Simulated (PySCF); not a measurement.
PySCF input for Br₃Si, SMILES Br[Si](Br)Br, multiplicity 2, C-PCM-B3LYP/def2-SVP. The structure is a stationary point at B3LYP-D3(BJ)/def2-SVP. The isomer is the one that the SMILES or the coordinates give; other isomers of the formula were not compared.

```python
import numpy as np
from pyscf import gto, scf, dft
from pyscf.solvent import pcm

mol = gto.M(
    atom='''
    Br    1.83651077    1.06030999   -0.08660047
    Si    0.00000000   -0.00000000    0.64950351
    Br   -1.83651077    1.06030999   -0.08660047
    Br    0.00000000   -2.12061997   -0.08660047
    ''',
    basis='def2-SVP',
    charge=0,
    spin=1,
    max_memory=1600,
    verbose=3,
)
mf = dft.UKS(mol, xc='b3lyp').density_fit(auxbasis='def2-universal-jkfit')
mf.grids.level = 3
mf.conv_tol = 1e-9
mf.max_cycle = 100
mf.kernel()
fine, coarse = mf.grids, dft.Grids(mol).set(level=1).build(with_non0tab=True)
for _ in range(3):  # follow internal instabilities
    mf.grids = coarse
    mo, _, stable, _ = mf.stability(return_status=True, nroots=4)
    mf.grids = fine
    if stable:
        break
    mf.kernel(mf.make_rdm1(mo, mf.mo_occ))
res = {}
for name, eps in {'water': 78.355, 'dimethylsulfoxide': 46.826, 'diethylether': 4.24}.items():
    s = mf.PCM()
    s.with_solvent.method, s.with_solvent.eps, s.with_solvent.lebedev_order = 'C-PCM', eps, 29
    s.kernel(mf.make_rdm1())
    res[name] = (s.e_tot, eps, s.dip_moment(), s.mo_energy, s.converged)
    print(f'{name}: electrostatic solvation free energy {(s.e_tot - mf.e_tot) * 627.509474:.3f} kcal/mol')
```

Program output:

```

WARN: HOMO -0.19144034221779 >= LUMO -0.191440342217793

converged SCF energy = -8011.12516777811  <S^2> = 0.75238506  2S+1 = 2.0023836
<class 'pyscf.df.df_jk.DFUKS'> wavefunction is stable in the internal stability analysis

WARN: PCM is an experimental feature. It is still in testing.
Features and APIs may be changed in the future.

converged SCF energy = -8011.12661914727  <S^2> = 0.75236173  2S+1 = 2.0023603
Dipole moment(X, Y, Z, Debye):  0.00000,  0.00006,  0.77734
water: electrostatic solvation free energy -0.911 kcal/mol

WARN: PCM is an experimental feature. It is still in testing.
Features and APIs may be changed in the future.

converged SCF energy = -8011.12660539944  <S^2> = 0.75236194  2S+1 = 2.0023605
Dipole moment(X, Y, Z, Debye):  0.00000,  0.00006,  0.77474
dimethylsulfoxide: electrostatic solvation free energy -0.902 kcal/mol

WARN: PCM is an experimental feature. It is still in testing.
Features and APIs may be changed in the future.

converged SCF energy = -8011.12626969617  <S^2> = 0.7523673  2S+1 = 2.0023659
Dipole moment(X, Y, Z, Debye):  0.00000,  0.00005,  0.71416
diethylether: electrostatic solvation free energy -0.691 kcal/mol
```

The run converged.

Cost: around 4 core-minutes (rough).
